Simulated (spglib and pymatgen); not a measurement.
**Ag2Hg7(P4I3)2 in C2/m**

Space group C2/m (No. 12); a = 13.4363 Å, b = 11.2310 Å, c = 8.5336 Å, α = 90.00°, β = 102.69°, γ = 90.00°

| atom | site | symmetry | x | y | z |
|---|---|---|---|---|---|
| Ag | 4f | -1 | 0.2500 | 0.2500 | 0.5000 |
| Hg | 8j | 1 | 0.4529 | 0.1825 | 0.2345 |
| Hg | 4i | m | 0.2280 | 0.5000 | 0.1322 |
| Hg | 2a | 2/m | 0.0000 | 0.0000 | 0.0000 |
| P | 8j | 1 | 0.0789 | 0.1574 | 0.5790 |
| P | 4i | m | 0.4384 | 0.0000 | 0.0657 |
| P | 4i | m | 0.0853 | 0.0000 | 0.7422 |
| I | 8j | 1 | 0.1612 | 0.1987 | 0.1483 |
| I | 4i | m | 0.3538 | 0.0000 | 0.5351 |

Q: Describe the stacking of atomic layers parallel to (110) and the surface mesh of an ideal cut.

A: Surface mesh 8.534 Å × 8.756 Å, angle 99.7°, area 73.65 Å². The stacking repeats (up to a lateral shift) every 8.529 Å. Layers (atoms within 0.1 Å grouped), per mesh:

```tsv
layer	height (Å)	atoms	gap to next (Å)
1	0.03	P2	0.38
2	0.41	I	0.32
3	0.73	Ag Hg	0.32
4	1.05	I	0.38
5	1.43	P2	1.32
6	2.74	P	0.30
7	3.04	Hg2	0.75
8	3.79	I2 Hg	0.67
9	4.47	P	0.53
10	4.99	Ag	0.53
11	5.52	P	0.67
12	6.19	Hg I2	0.75
13	6.94	Hg2	0.30
14	7.24	P	1.32
```

Structure: Materials Project mp-672339, relaxed with DFT. (spglib and pymatgen; tolerance 0.01 Å.)
